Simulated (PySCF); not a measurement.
Homolysis of single bonds, series Al NH2-H. All species are isolated molecules in the gas phase. Strings in code marks are SMILES.

The numbers are results of PBE-D3(BJ)/def2-TZVP // B3LYP-D3(BJ)/def2-TZVP run with PySCF, not measurements. 

```csv
species,dipole moment (D),highest occupied spin orbital (eV)
radical fragment (`[NH2][Al][NH2]`),[?],-4.46
whole molecule (`[NH2][AlH][NH2]`),1.28,–
whole molecule (`[NH2][AlH2]`),1.37,–
radical fragment (`[AlH2]`),0.39,-4.64
```

**Question.** Complete the blanks.

**Answer.** 
- radical fragment (`[NH2][Al][NH2]`), dipole moment (D): 0.90
